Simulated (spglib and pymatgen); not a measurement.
A powder of Ag is hexagonal.

Simulated powder pattern, Cu Kα, λ = 1.54184 Å (kinematic, ideal powder, no thermal factors, no anomalous dispersion; the 18 strongest lines at most, above 1 %, up to 2θ = 90°):

```json
[
 {"2θ (°)": "35.61", "I/Imax (%)": "8.1"},
 {"2θ (°)": "36.90", "I/Imax (%)": "44"},
 {"2θ (°)": "38.03", "I/Imax (%)": "36"},
 {"2θ (°)": "40.54", "I/Imax (%)": "100"},
 {"2θ (°)": "46.09", "I/Imax (%)": "23"},
 {"2θ (°)": "53.08", "I/Imax (%)": "4.9"},
 {"2θ (°)": "61.24", "I/Imax (%)": "9.3"},
 {"2θ (°)": "63.96", "I/Imax (%)": "22"},
 {"2θ (°)": "70.41", "I/Imax (%)": "18"},
 {"2θ (°)": "76.19", "I/Imax (%)": "4.8"},
 {"2θ (°)": "76.90", "I/Imax (%)": "25"},
 {"2θ (°)": "78.53", "I/Imax (%)": "13"},
 {"2θ (°)": "80.64", "I/Imax (%)": "4.1"},
 {"2θ (°)": "81.34", "I/Imax (%)": "3.6"},
 {"2θ (°)": "82.38", "I/Imax (%)": "3.9"},
 {"2θ (°)": "87.73", "I/Imax (%)": "1.1"}
]
```

Task: What lattice and cell parameters give these lines?

Result: Centring P, a = b = 2.911 Å, c = 9.464 Å, α = β = 90.00°, γ = 120.00°. Lines: 35.61° (1 0 -1 0), 36.90° (1 0 -1 1), 38.03° (0004), 40.54° (1 0 -1 2), 46.09° (1 0 -1 3), 53.08° (1 0 -1 4), 61.24° (1 0 -1 5), 63.96° (1 1 -2 0), 70.41° (1 0 -1 6), 76.19° (2 0 -2 1), 76.90° (1 1 -2 4), 78.53° (2 0 -2 2), 80.64° (1 0 -1 7), 81.34° (0008), 82.38° (2 0 -2 3), 87.73° (2 0 -2 4). The structure behind the pattern has space group P6₃/mmc (No. 194); the lines alone need not fix it.

The structure is the DFT-relaxed one (GGA, GGA+U or r2SCAN) of Materials Project entry mp-8566. By spglib and pymatgen, symprec 0.01 Å.
